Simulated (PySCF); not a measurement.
Z-matrix (Å, degrees):
```
Ge
H 1 1.5678
Br 1 2.3406 2 106.38
Br 1 2.3406 2 106.38 3 -116.76
```
Charge 0, spin multiplicity 2.

### Question
What is the computed total energy, dipole moment and highest occupied spin orbital (PBE-D3(BJ)/def2-TZVP // B3LYP-D3(BJ)/def2-SVP (PySCF))?

### Answer

```yaml
total_energy: -7224.8869 Ha
dipole_moment: 1.43 D
highest_occupied_spin_orbital: -5.92 eV
```
